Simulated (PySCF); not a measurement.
Gas-phase reaction: SiCl + SiF4 + 3 Cl → 2 SiCl2F2

Energies from PySCF, thermal terms from the rigid-rotor harmonic-oscillator model, ideal gas at 1 bar. † marks an energy on the PBE0/def2-TZVP geometry and frequencies; other levels use their own. MP2 and CCSD(T) freeze the core. Open shells (unrestricted): SiCl (multiplicity 2, electronic degeneracy 4), Cl (multiplicity 2, electronic degeneracy 6); the rest are closed-shell singlets. Spin-orbit splitting is ignored; it lowers the true energy and changes the entropy of SiCl, Cl. MP2 isn't extrapolated to the basis-set limit; its ΔH°(298 K) is -1112.3 kJ in def2-SVP and -1205.3 kJ in def2-TZVPP. CCSD(T) isn't extrapolated to the basis-set limit; its ΔH°(298 K) is -1050.2 kJ in def2-SVP and -1127.6 kJ in def2-TZVPP. The harmonic model lacks anharmonicity and excited electronic states, which grow with temperature; levels with a mode under 35 cm⁻¹ are left out.

```json
[
 {"level": "CCSD(T)/def2-SVP†", "ΔE electronic, kJ": "-1058", "ΔH°(298 K), kJ": "-1050", "ΔS°(298 K), J/K": "-381", "ΔG°(1000 K), kJ": "-669"},
 {"level": "CCSD(T)/def2-TZVPP†", "ΔE electronic, kJ": "-1135", "ΔH°(298 K), kJ": "-1128", "ΔS°(298 K), J/K": "-381", "ΔG°(1000 K), kJ": "-747"},
 {"level": "M06-2X/def2-TZVP†", "ΔE electronic, kJ": "-1178", "ΔH°(298 K), kJ": "-1170", "ΔS°(298 K), J/K": "-381", "ΔG°(1000 K), kJ": "-789"},
 {"level": "MP2/def2-TZVPP†", "ΔE electronic, kJ": "-1213", "ΔH°(298 K), kJ": "-1205", "ΔS°(298 K), J/K": "-381", "ΔG°(1000 K), kJ": "-825"},
 {"level": "PBE/def2-SVP", "ΔE electronic, kJ": "-1169", "ΔH°(298 K), kJ": "-1162", "ΔS°(298 K), J/K": "-379", "ΔG°(1000 K), kJ": "-784"},
 {"level": "PBE/def2-TZVP†", "ΔE electronic, kJ": "-1176", "ΔH°(298 K), kJ": "-1168", "ΔS°(298 K), J/K": "-381", "ΔG°(1000 K), kJ": "-787"}
]
```
ΔH° is lowest at MP2/def2-TZVPP† and highest at CCSD(T)/def2-SVP†. No reference value is set beside these.
